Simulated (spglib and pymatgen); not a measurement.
Space group Pnma (No. 62); a = 10.6641 Å, b = 3.8813 Å, c = 10.5031 Å, α = β = γ = 90.00°

| atom | site | symmetry | x | y | z |
|---|---|---|---|---|---|
| Tb | 4c | .m. | 0.1920 | 0.7500 | 0.0043 |
| Tb | 4c | .m. | 0.4901 | 0.2500 | 0.1869 |
| S | 4c | .m. | 0.2277 | 0.2500 | 0.1960 |
| S | 4c | .m. | 0.1191 | 0.7500 | 0.4446 |
| S | 4c | .m. | 0.0459 | 0.2500 | 0.8733 |

All Tb atoms are moved by 0.15 Å along [100], the rest is kept.

### Question
Which space group has the crystal after this change?

### Answer
Orthorhombic, point group mm2 (order 4, from 8), Pearson symbol oP20. Sites in one of the equivalent settings:

Space group Pmc2₁ (No. 26); a = 3.8813 Å, b = 10.5031 Å, c = 10.6641 Å, α = 90.00°, β = 90.00°, γ = 90.00°

| atom | site | symmetry | x | y | z |
|---|---|---|---|---|---|
| Tb | 2a | m.. | 0.0000 | 0.2543 | 0.3221 |
| Tb | 2b | m.. | 0.5000 | 0.2457 | 0.7061 |
| Tb | 2a | m.. | 0.0000 | 0.0631 | 0.0042 |
| Tb | 2b | m.. | 0.5000 | 0.4369 | 0.0239 |
| S | 2a | m.. | 0.0000 | 0.0540 | 0.7277 |
| S | 2b | m.. | 0.5000 | 0.4460 | 0.2723 |
| S | 2a | m.. | 0.0000 | 0.6946 | 0.3809 |
| S | 2b | m.. | 0.5000 | 0.1946 | 0.1191 |
| S | 2a | m.. | 0.0000 | 0.6233 | 0.0459 |
| S | 2b | m.. | 0.5000 | 0.1233 | 0.4541 |

The structure is the DFT-relaxed one (GGA, GGA+U or r2SCAN) of Materials Project entry mp-9323. Worked out with spglib and pymatgen to 0.01 Å.
